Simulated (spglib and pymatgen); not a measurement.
Al₂Ru: a form to analyse

```
CELL_PARAMETERS angstrom
      0.00000     3.98983     4.39152
      2.35248     0.00000     4.39152
      2.35248     3.98983     0.00000
ATOMIC_POSITIONS crystal
  Al 0.07906 0.42094 0.07906
  Al 0.42094 0.07906 0.42094
  Al 0.17094 0.82906 0.17094
  Al 0.82906 0.17094 0.82906
  Ru 0.75000 0.75000 0.75000
  Ru 0.50000 0.50000 0.50000
```

Q: Write the same structure as an XYZ file.

A: 
```xyz
6
Lattice="0.0000 3.9898 4.3915 2.3525 0.0000 4.3915 2.3525 3.9898 0.0000" Properties=species:S:1:pos:R:3 pbc="T T T"
Al     1.1762     0.6309     2.1958
Al     1.1762     3.3590     2.1958
Al     2.3525     1.3640     4.3915
Al     2.3525     6.6156     4.3915
Ru     3.5287     5.9848     6.5873
Ru     2.3525     3.9898     4.3915
```

Structure: Materials Project mp-10910, relaxed with DFT. Worked out with spglib and pymatgen to 0.01 Å.
